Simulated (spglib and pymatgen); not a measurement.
## P₃N₅: a form to analyse

```
CELL_PARAMETERS angstrom
     -1.31454     6.52876     2.24505
      1.31454    -6.52876     2.24505
      1.31454     6.52876    -2.24505
ATOMIC_POSITIONS crystal
  P  0.85852 0.54134 0.31718
  P  0.22416 0.54134 0.68282
  P  0.70213 0.70213 0.00000
  N  0.49087 0.26449 0.22638
  N  0.03811 0.26449 0.77362
  N  0.81862 0.92241 0.89621
  N  0.02620 0.92241 0.10379
  N  0.50607 0.00607 0.50000
```

**Question.** Write the same structure as an XYZ file.

**Answer.** 
```xyz
8
Lattice="-1.3145 6.5288 2.2450 1.3145 -6.5288 2.2450 1.3145 6.5288 -2.2450" Properties=species:S:1:pos:R:3 pbc="T T T"
P      0.0000     4.1416     2.4307
P      1.3145     2.3872     0.1856
P      0.0000     0.0000     3.1526
N      0.0000     2.9560     1.1876
N      1.3145     3.5728    -1.0575
N      1.3145     5.1735     1.8967
N      1.3145    -5.1735     1.8967
N      0.0000     6.5288     0.0273
```

Coordinates from mp-1954 of the Materials Project (computed, not measured). Analysis: spglib and pymatgen, 0.01 Å.
